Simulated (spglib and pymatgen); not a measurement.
## PrTeAs: one structure

```
CELL_PARAMETERS angstrom
      7.82508     0.00000     0.00000
      0.00000     4.16354     0.00000
      0.00000     0.00000    10.30958
ATOMIC_POSITIONS crystal
  Pr 0.22582 0.25000 0.34240
  Pr 0.77418 0.75000 0.65760
  Pr 0.27418 0.75000 0.84240
  Pr 0.72582 0.25000 0.15760
  Te 0.09089 0.25000 0.64911
  Te 0.90911 0.75000 0.35089
  Te 0.40911 0.75000 0.14911
  Te 0.59089 0.25000 0.85089
  As 0.08994 0.25000 0.03823
  As 0.91006 0.75000 0.96177
  As 0.41006 0.75000 0.53823
  As 0.58994 0.25000 0.46177
```

### Question
Compute the reciprocal basis b1, b2, b3 (a_i·b_j = 2π δ_ij).

### Answer
rows in 1/Å:
```
0.8030  0.0000  0.0000
0.0000  1.5091  0.0000
0.0000  0.0000  0.6095
```

Zone volume 0.7385 Å⁻³.

### Question
Reduce the Γ-centred 6×8×4 Monkhorst–Pack mesh by symmetry and time reversal: how many points are left?

### Answer
60 of 192.

Coordinates from mp-1209288 of the Materials Project (computed, not measured). Worked out with spglib and pymatgen to 0.01 Å.
